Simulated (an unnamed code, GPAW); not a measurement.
# butane-1,4-diamine between two Cu chains: relaxation, then transmission at several levels, part 3 of 4

How well does butane-1,4-diamine between two Cu chains conduct once its atoms have relaxed, and how much do cheaper levels lose?

GPAW 26.7.0 and the unnamed code; unnamed-code plane waves; relaxation of the junction with the lead ends held; PAW set soft_1 (the session's first sound run).

So far, transmission at the Fermi level (one spin): step 3 (plane-wave reference (PBE)) 7.3e-4. Also open channels of the lead at the Fermi level (one spin): step 3 1.

## Step 4: GPAW, dzp

The script solves lead and junction separately, takes H and S in the orbital basis, and joins semi-infinite leads through their self-energies; the dzp basis is the working standard.

This step: GPAW LCAO, PAW setups; Landauer transmission from Green's functions with principal layers (ASE), zero bias (GPAW 26.7.0).

run.py

```python
import json
import numpy as np
from ase import Atoms
from ase.transport.calculators import TransportCalculator
from gpaw import GPAW, FermiDirac
from gpaw.lcao.tools import get_lcao_hamiltonian
from scipy.linalg import eigh

# The junction with lead layers at both ends, along the third cell vector
device = Atoms(
    ['Cu', 'Cu', 'Cu', 'Cu', 'Cu', 'Cu', 'N', 'H', 'H', 'H', 'H', 'C', 'C', 'H', 'H', 'H', 'H', 'C', 'C', 'H', 'H', 'H', 'H', 'N', 'Cu', 'Cu', 'Cu', 'Cu', 'Cu', 'Cu'],
    positions=[
        [4.60814, 4.50000, 1.15000],
        [4.60814, 4.50000, 3.45000],
        [4.60814, 4.50000, 5.75000],
        [4.60814, 4.50000, 8.05000],
        [5.57353, 4.58564, 10.22995],
        [4.82725, 4.56373, 12.41570],
        [4.10040, 4.56617, 14.33191],
        [3.48401, 5.38653, 14.34785],
        [3.47449, 3.75326, 14.35248],
        [5.61588, 5.43687, 15.49039],
        [5.59419, 3.67458, 15.50208],
        [4.95164, 4.56412, 15.55568],
        [4.16945, 4.58265, 16.88128],
        [3.52770, 5.47921, 16.90752],
        [3.48918, 3.71485, 16.90953],
        [5.70356, 3.66220, 18.10888],
        [5.75527, 5.42607, 18.10038],
        [5.06860, 4.56358, 18.13161],
        [4.28587, 4.59303, 19.45652],
        [3.59891, 3.73753, 19.51475],
        [3.66693, 5.49875, 19.51592],
        [5.72223, 3.71794, 20.66397],
        [5.78909, 5.35001, 20.66360],
        [5.13495, 4.55925, 20.68183],
        [4.40408, 4.60322, 22.59595],
        [3.63989, 4.69723, 24.77513],
        [4.60814, 4.50000, 26.94876],
        [4.60814, 4.50000, 29.24876],
        [4.60814, 4.50000, 31.54876],
        [4.60814, 4.50000, 33.84876]],
    cell=[[9.21628, 0.0, 0.0], [0.0, 9.0, 0.0], [0.0, 0.0, 34.99876]],
    pbc=True)

# One principal layer of the lead: the first 3 atoms of the device
lead = Atoms(
    ['Cu', 'Cu', 'Cu'],
    positions=[
        [4.60814, 4.50000, 1.15000],
        [4.60814, 4.50000, 3.45000],
        [4.60814, 4.50000, 5.75000]],
    cell=[[9.21628, 0.0, 0.0], [0.0, 9.0, 0.0], [0.0, 0.0, 6.9]],
    pbc=True)

settings = dict(mode='lcao', basis='dzp', xc='PBE', h=0.18,
                occupations=FermiDirac(0.1), maxiter=250,
                mixer=dict(beta=0.1, nmaxold=8, weight=100.0),
                convergence=dict(density=0.0001))
energies = np.arange(-2, 2 + 1e-9, 0.025)
eta = 0.0001
n1, n2 = 1, 1
# k and -k transmit alike, so half of the mesh across the current serves
mesh = [(i, j) for i in range(n1) for j in range(n2) if (i, j) <= (-i % n1, -j % n2)]
weights = np.array([1 if (i, j) == (-i % n1, -j % n2) else 2 for i, j in mesh]) / (n1 * n2)

# [... helper functions left out ...]
fermi_lead = ground_state(lead, (1, 1, 16), 'lead.txt')
fermi_device = ground_state(device, (1, 1, 3), 'device.txt')
# [... loop over the mesh left out, but for ...]
        # Shift the lead onto the potential of the device's first layer
        shift = ((H[:, 0, 0] - H0[:, 0, 0]) / S0[0, 0]).real.mean()
# [...]
kT = 8.617333e-5 * 300
bias = [0.1, 0.2, 0.5, 1.0, 1.5, 2.0]
# [... integrals and printing left out ...]
```

The run is started by

```console
$ OMP_NUM_THREADS=1 OPENBLAS_NUM_THREADS=1 python run.py
```

Numbers of over 12 decimals in the logs are rounded to 6 here.

Output:

```text
basis functions: device 318, principal layer 45
Fermi level: lead -3.7008 eV, device -2.5401 eV; lead shifted by -0.0099 eV
largest coupling past the next layer 4.59e-05 eV, largest misfit of the first layer 0.056 eV
  E-E_F (eV)   T (one spin)  channels
    -2.000    8.6044e-03    1.0000
    -1.975    8.8472e-03    1.0000
    -1.950    8.6909e-03    1.0000
    -1.925    7.6293e-03    1.0000
    -1.900    4.7437e-03    1.0000
    -1.875    5.4727e-04    1.0000
    -1.850    5.7872e-04    1.0000
    -1.825    1.2268e-02    1.0000
    -1.800    1.8585e-02    1.0000
    -1.775    1.4543e-02    1.0000
    -1.750    1.1492e-02    1.0000
    -1.725    8.5533e-03    3.0000
    -1.700    5.3847e-03    3.0000
    -1.675    2.8262e-03    3.0000
    -1.650    1.3084e-03    3.0000
    -1.625    6.3452e-04    3.0000
[...]
1.825    5.0816e-02    1.0000
     1.850    5.4586e-02    1.0000
     1.875    5.8495e-02    1.0000
     1.900    6.2516e-02    1.0000
     1.925    6.6619e-02    1.0000
     1.950    7.0768e-02    1.0000
     1.975    7.4926e-02    1.0000
     2.000    7.9052e-02    1.0000
conductance at 300 K: 0.00084843 G0 a cell; thermopower -7.54 uV/K
current from the zero-bias T(E) at 0.1 V: 0.0065819 uA
current from the zero-bias T(E) at 0.2 V: 0.013238 uA
current from the zero-bias T(E) at 0.5 V: 0.035265 uA
current from the zero-bias T(E) at 1.0 V: 0.076834 uA
current from the zero-bias T(E) at 1.5 V: 0.1293 uA
current from the zero-bias T(E) at 2.0 V: 0.2462 uA
```

This step gave:

```
conductance                                    : 8.48e-4 G₀
largest coupling past the next principal layer : 4.59e-5 eV
largest misfit of the first principal layer    : 0.05638 eV
shift that aligns the lead                     : -0.009866 eV
basis functions of the junction                : 318
basis functions of a principal layer           : 45
transmission at the Fermi level (one spin)     : 8.46e-4
```

One spin. Transmission, zone mean against energy, zero at the Fermi level:

```tsv
energy (eV)	transmission, zone mean
-2.000	0.00860
-1.900	0.00474
-1.800	0.0186
-1.700	0.00538
-1.600	4.2e-4
-1.500	0.00106
-1.400	0.00396
-1.300	0.00400
-1.200	0.00357
-1.100	0.00404
-1.000	0.00527
-0.900	0.00344
-0.800	0.00126
-0.700	6.0e-4
-0.600	6.5e-4
-0.500	6.6e-4
-0.400	7.9e-4
-0.300	8.3e-4
-0.200	9.9e-4
-0.100	7.6e-4
0.000	8.5e-4
0.100	9.5e-4
0.200	0.00106
0.300	0.00121
0.400	0.00139
0.500	0.00162
0.600	0.00192
0.700	0.00230
0.800	0.00279
0.900	0.00345
1.000	0.00435
1.100	0.00557
1.200	0.00728
1.300	0.00969
1.400	0.0131
1.500	0.0180
1.600	0.0250
1.700	0.0346
1.800	0.0472
1.900	0.0625
2.000	0.0791
```

Crossings of the lead's bands, unfolded to its shortest repeat. Table of open channels, zone mean by energy, zero at the Fermi level:

energy (eV), open channels, zone mean and a bar from the least value:
```
   -2.000       1.00 
   -1.900       1.00 
   -1.800       1.00 
   -1.700       3.00 ############
   -1.600       3.00 ############
   -1.500       3.00 ############
   -1.400       3.00 ############
   -1.300       3.00 ############
   -1.200       4.00 ##################
   -1.100       4.00 ##################
   -1.000       4.00 ##################
   -0.900       4.00 ##################
   -0.800       6.00 ##############################
   -0.700       6.00 ##############################
   -0.600       6.00 ##############################
   -0.500       4.00 ##################
   -0.400       4.00 ##################
   -0.300       4.00 ##################
   -0.200       3.00 ############
   -0.100       1.00 
    0.000       1.00 
    0.100       1.00 
    0.200       1.00 
    0.300       1.00 
    0.400       1.00 
    0.500       1.00 
    0.600       1.00 
    0.700       1.00 
    0.800       1.00 
    0.900       1.00 
    1.000       1.00 
    1.100       1.00 
    1.200       1.00 
    1.300       1.00 
    1.400       1.00 
    1.500       1.00 
    1.600       1.00 
    1.700       1.00 
    1.800       1.00 
    1.900       1.00 
    2.000       1.00
```

Not self-consistent under bias; the bias window is split evenly. The current through one cell, from the zero-bias transmission by bias:

```tsv
bias (V)	current through one cell, from the zero-bias transmission (nA)
0.100	6.58
0.200	13.2
0.500	35.3
1.000	76.8
1.500	129
2.000	246
```

The transmission of the three most open eigenchannels by energy, zero at the Fermi level:

```tsv
energy (eV)	channel 1	channel 2	channel 3
-2.000	0.00860	0	0
-1.900	0.00474	0	0
-1.800	0.0186	0	0
-1.700	0.00538	1.8e-7	6.3e-8
-1.600	3.9e-4	2.6e-5	8.3e-8
-1.500	0.00104	2.5e-5	1.6e-7
-1.400	0.00375	1.9e-4	1.9e-5
-1.300	0.00399	1.0e-5	1.1e-8
-1.200	0.00357	4.7e-6	8.4e-7
-1.100	0.00403	2.9e-6	1.5e-6
-1.000	0.00527	2.4e-6	2.1e-6
-0.900	0.00343	2.5e-6	1.5e-6
-0.800	0.00125	1.0e-5	3.0e-7
-0.700	6.0e-4	4.6e-6	1.3e-7
-0.600	6.5e-4	2.1e-6	1.1e-7
-0.500	6.6e-4	5.6e-7	4.2e-8
-0.400	7.9e-4	1.5e-7	3.9e-9
-0.300	8.3e-4	4.1e-8	1.6e-9
-0.200	9.9e-4	2.7e-9	6.6e-10
-0.100	7.6e-4	0	0
0.000	8.5e-4	0	0
0.100	9.5e-4	0	0
0.200	0.00106	0	0
0.300	0.00121	0	0
0.400	0.00139	0	0
0.500	0.00162	0	0
0.600	0.00192	0	0
0.700	0.00230	0	0
0.800	0.00279	0	0
0.900	0.00345	0	0
1.000	0.00435	0	0
1.100	0.00557	0	0
1.200	0.00728	0	0
1.300	0.00969	0	0
1.400	0.0131	0	0
1.500	0.0180	0	0
1.600	0.0250	0	0
1.700	0.0346	0	0
1.800	0.0472	0	0
1.900	0.0625	0	0
2.000	0.0791	0	0
```

At the Fermi level T is 8.5e-4 against 7.3e-4 in plane waves. Couplings past the next layer reach 4.6e-5 eV, small enough to drop; the matrix elements of the cell's first layer differ from the bulk lead's by up to 0.056 eV. That layer keeps its own values in the calculation, and only beyond it is the lead taken as perfect. The Fermi levels of lead and junction count from different zeros of potential, one for each periodic cell; with both set to zero, the small remaining shift is what aligns them. By hand: G = 8.48e-4 × 77.48 μS = 0.0657 μS, a resistance of 15212 kΩ; at 0.1 V a linear junction would pass 0.00657 μA, and the integral over the bias window gives 0.00658 μA.

## Step 5: GPAW, szp: basis = "szp(dzp)"

One radial function a shell plus polarisation makes the matrices smaller; the question is what that costs.

run.py: that of step 4 with these lines changed.

```diff
@@ -55,3 +55,3 @@
 
-settings = dict(mode='lcao', basis='dzp', xc='PBE', h=0.18,
+settings = dict(mode='lcao', basis='szp(dzp)', xc='PBE', h=0.18,
                 occupations=FermiDirac(0.1), maxiter=250,
```

Output:

```text
basis functions: device 210, principal layer 27
Fermi level: lead -3.7386 eV, device -2.5149 eV; lead shifted by -0.0027 eV
largest coupling past the next layer 4.61e-05 eV, largest misfit of the first layer 0.051 eV
  E-E_F (eV)   T (one spin)  [channel counts left out]
    -2.000    3.0782e-03
    -1.975    3.1741e-03
    -1.950    3.2486e-03
[...]
1.975    6.9643e-02
     2.000    7.2587e-02
conductance at 300 K: 0.00087238 G0 a cell; thermopower -13.58 uV/K
current from the zero-bias T(E) at 0.1 V: 0.0067768 uA
current from the zero-bias T(E) at 0.2 V: 0.013707 uA
current from the zero-bias T(E) at 0.5 V: 0.036642 uA
current from the zero-bias T(E) at 1.0 V: 0.08276 uA
current from the zero-bias T(E) at 1.5 V: 0.15578 uA
current from the zero-bias T(E) at 2.0 V: 0.41948 uA
```

This step gave:

```yaml
conductance: 8.72e-4 G₀
largest_coupling_past_the_next_principal_layer: 4.61e-5 eV
largest_misfit_of_the_first_principal_layer: 0.05072 eV
shift_that_aligns_the_lead: -0.002717 eV
basis_functions_of_the_junction: 210
basis_functions_of_a_principal_layer: 27
transmission_at_the_fermi_level_one_spin: 8.69e-4
```

One spin. Transmission, zone mean against energy, zero at the Fermi level:

```tsv
energy (eV)	transmission, zone mean
-2.000	0.00308
-1.900	0.00327
-1.800	0.00209
-1.700	5.6e-5
-1.600	0.00542
-1.575	0.00837
-1.500	0.00419
-1.400	0.00201
-1.300	0.00487
-1.200	0.00709
-1.100	0.00697
-1.000	0.00710
-0.900	0.0124
-0.875	0.0130
-0.800	0.00622
-0.700	7.3e-4
-0.600	4.9e-4
-0.500	4.3e-4
-0.400	6.2e-4
-0.300	6.6e-4
-0.200	7.9e-4
-0.100	6.9e-4
0.000	8.7e-4
0.100	0.00105
0.200	0.00127
0.300	0.00153
0.400	0.00185
0.500	0.00225
0.600	0.00275
0.700	0.00339
0.800	0.00419
0.900	0.00523
1.000	0.00660
1.100	0.00839
1.200	0.0108
1.300	0.0139
1.400	0.0181
1.500	0.0235
1.600	0.0305
1.700	0.0391
1.800	0.0493
1.900	0.0608
2.000	0.0726
```

The conductance, 8.7e-4 G₀, lies 2.8 % above that of the dzp run.

## Step 6: Minimal basis

One function for each valence shell of the setup, as for a first survey of a large system.

run.py: that of step 5 with these lines changed.

```diff
@@ -55,3 +55,3 @@
 
-settings = dict(mode='lcao', basis='szp(dzp)', xc='PBE', h=0.18,
+settings = dict(mode='lcao', basis='sz(dzp)', xc='PBE', h=0.18,
                 occupations=FermiDirac(0.1), maxiter=250,
```

Output:

```text
basis functions: device 108, principal layer 18
Fermi level: lead -3.5370 eV, device -2.2599 eV; lead shifted by 0.0058 eV
largest coupling past the next layer 4.64e-05 eV, largest misfit of the first layer 0.043 eV
  E-E_F (eV)   T (one spin)  [channel counts left out]
    -2.000    2.0676e-03
    -1.975    1.9834e-03
    -1.950    1.8382e-03
[...]
1.975    1.2374e-01
     2.000    1.2883e-01
conductance at 300 K: 0.0010559 G0 a cell; thermopower -13.91 uV/K
current from the zero-bias T(E) at 0.1 V: 0.0082235 uA
current from the zero-bias T(E) at 0.2 V: 0.016767 uA
current from the zero-bias T(E) at 0.5 V: 0.045699 uA
current from the zero-bias T(E) at 1.0 V: 0.10369 uA
current from the zero-bias T(E) at 1.5 V: 0.19484 uA
current from the zero-bias T(E) at 2.0 V: 0.4304 uA
```

Numbers from this step:

* conductance: 0.001056 G₀
* largest coupling past the next principal layer: 4.64e-5 eV
* largest misfit of the first principal layer: 0.04270 eV
* shift that aligns the lead: 0.005789 eV
* basis functions of the junction: 108
* basis functions of a principal layer: 18
* transmission at the Fermi level (one spin): 0.001045

The conductance, 0.00106 G₀, lies 24 % above that of the dzp run.

## Step 7: revPBE in the dzp basis: xc = "revPBE"

Back in the dzp basis, the functional changes from PBE to revPBE, to set the spread between functionals beside that between bases.

run.py: that of step 6 with these lines changed.

```diff
@@ -55,3 +55,3 @@
 
-settings = dict(mode='lcao', basis='sz(dzp)', xc='PBE', h=0.18,
+settings = dict(mode='lcao', basis='dzp', xc='revPBE', h=0.18,
                 occupations=FermiDirac(0.1), maxiter=250,
```

Output:

```text
basis functions: device 318, principal layer 45
Fermi level: lead -3.5654 eV, device -2.4040 eV; lead shifted by -0.0109 eV
largest coupling past the next layer 4.95e-05 eV, largest misfit of the first layer 0.059 eV
  E-E_F (eV)   T (one spin)  [channel counts left out]
    -2.000    8.7963e-03
    -1.975    9.0405e-03
    -1.950    8.7727e-03
[...]
1.975    7.3840e-02
     2.000    7.8155e-02
conductance at 300 K: 0.00081959 G0 a cell; thermopower -7.396 uV/K
current from the zero-bias T(E) at 0.1 V: 0.0063568 uA
current from the zero-bias T(E) at 0.2 V: 0.012771 uA
current from the zero-bias T(E) at 0.5 V: 0.033931 uA
current from the zero-bias T(E) at 1.0 V: 0.07408 uA
current from the zero-bias T(E) at 1.5 V: 0.12447 uA
current from the zero-bias T(E) at 2.0 V: 0.23353 uA
```

This step gave:

| Quantity | Value |
| --- | --- |
| conductance | 8.20e-4 G₀ |
| largest coupling past the next principal layer | 4.95e-5 eV |
| largest misfit of the first principal layer | 0.05926 eV |
| shift that aligns the lead | -0.01093 eV |
| basis functions of the junction | 318 |
| basis functions of a principal layer | 45 |
| transmission at the Fermi level (one spin) | 8.18e-4 |

One spin. Table of transmission, zone mean by energy, zero at the Fermi level:

```tsv
energy (eV)	transmission, zone mean
-2.000	0.00880
-1.825	0.0164
-1.800	0.0142
-1.600	3.6e-4
-1.400	0.00361
-1.200	0.00360
-1.000	0.00540
-0.800	0.00134
-0.600	6.4e-4
-0.400	7.7e-4
-0.200	9.7e-4
0.000	8.2e-4
0.200	0.00102
0.400	0.00133
0.600	0.00183
0.800	0.00267
1.000	0.00415
1.200	0.00696
1.400	0.0126
1.600	0.0240
1.800	0.0457
2.000	0.0782
```

The conductance, 8.2e-4 G₀, lies 3.4 % below that of the dzp run.

## Step 8: The structure as built: geometry = "as built"

The dzp basis with PBE on the structure as first built shows what the relaxation was worth.

run.py: that of step 7 with these lines changed.

```diff
@@ -16,24 +16,24 @@
         [4.60814, 4.50000, 8.05000],
-        [5.57353, 4.58564, 10.22995],
-        [4.82725, 4.56373, 12.41570],
-        [4.10040, 4.56617, 14.33191],
-        [3.48401, 5.38653, 14.34785],
-        [3.47449, 3.75326, 14.35248],
-        [5.61588, 5.43687, 15.49039],
-        [5.59419, 3.67458, 15.50208],
-        [4.95164, 4.56412, 15.55568],
-        [4.16945, 4.58265, 16.88128],
-        [3.52770, 5.47921, 16.90752],
-        [3.48918, 3.71485, 16.90953],
-        [5.70356, 3.66220, 18.10888],
-        [5.75527, 5.42607, 18.10038],
-        [5.06860, 4.56358, 18.13161],
-        [4.28587, 4.59303, 19.45652],
-        [3.59891, 3.73753, 19.51475],
-        [3.66693, 5.49875, 19.51592],
-        [5.72223, 3.71794, 20.66397],
-        [5.78909, 5.35001, 20.66360],
-        [5.13495, 4.55925, 20.68183],
-        [4.40408, 4.60322, 22.59595],
-        [3.63989, 4.69723, 24.77513],
+        [4.60814, 4.50000, 10.35000],
+        [4.60814, 4.50000, 12.65000],
+        [3.85951, 4.50001, 14.47221],
+        [3.25000, 5.31376, 14.54773],
+        [3.25000, 3.68625, 14.54774],
+        [5.46121, 5.38235, 15.48052],
+        [5.46121, 3.61768, 15.48053],
+        [4.81841, 4.50002, 15.57063],
+        [4.10565, 4.50003, 16.92222],
+        [3.45865, 5.38280, 17.00127],
+        [3.45864, 3.61726, 17.00128],
+        [5.75763, 3.61725, 17.99748],
+        [5.75763, 5.38279, 17.99749],
+        [5.11063, 4.50002, 18.07655],
+        [4.39787, 4.50002, 19.42813],
+        [3.75506, 3.61769, 19.51823],
+        [3.75507, 5.38236, 19.51824],
+        [5.96628, 3.68626, 20.45102],
+        [5.96628, 5.31377, 20.45104],
+        [5.35677, 4.50001, 20.52655],
+        [4.60814, 4.50000, 22.34876],
+        [4.60814, 4.50000, 24.64876],
         [4.60814, 4.50000, 26.94876],
@@ -55,3 +55,3 @@
 
-settings = dict(mode='lcao', basis='dzp', xc='revPBE', h=0.18,
+settings = dict(mode='lcao', basis='dzp', xc='PBE', h=0.18,
                 occupations=FermiDirac(0.1), maxiter=250,
```

Output:

```text
basis functions: device 318, principal layer 45
Fermi level: lead -3.7008 eV, device -2.6216 eV; lead shifted by -0.0000 eV
largest coupling past the next layer 4.59e-05 eV, largest misfit of the first layer 0.029 eV
  E-E_F (eV)   T (one spin)  [channel counts left out]
    -2.000    4.7399e-05
    -1.975    6.7824e-05
    -1.950    1.2176e-04
[...]
1.975    9.1898e-03
     2.000    9.8791e-03
conductance at 300 K: 0.0037574 G0 a cell; thermopower 9.867 uV/K
current from the zero-bias T(E) at 0.1 V: 0.029224 uA
current from the zero-bias T(E) at 0.2 V: 0.05918 uA
current from the zero-bias T(E) at 0.5 V: 0.15394 uA
current from the zero-bias T(E) at 1.0 V: 0.29363 uA
current from the zero-bias T(E) at 1.5 V: 0.42528 uA
current from the zero-bias T(E) at 2.0 V: 0.56662 uA
```

This step gave:

- conductance: 0.003757 G₀
- largest coupling past the next principal layer: 4.59e-5 eV
- largest misfit of the first principal layer: 0.02868 eV
- shift that aligns the lead: -2.93e-5 eV
- transmission at the Fermi level (one spin): 0.003723

The conductance, 0.00376 G₀, lies 343 % above that of the dzp run.

## Step 9: Cost and result by level

Times are wall times on the hardware named with each run. The series side by side:

```tsv
no.	run	conductance (G₀)	time	memory (GiB)
1	pw PBE	7.29e-4	1.9 min	4.1
2	dzp	8.48e-4	-	-
3	szp	8.72e-4	-	-
4	sz	0.001056	-	-
5	dzp revPBE	8.20e-4	-	-
6	asbuilt	0.003757	-	-
```

(Continued in part 4 of 4.)

[Logs are printed without paths, hosts, clocks, repeated set-up lines and the standing remarks that a program may print on its own settings, such as how far it seeks lower states.]

[Hosts, paths, dates, database ids (printed as entryN), source tags and the programs' standing remarks are cut or masked in the printed files.]
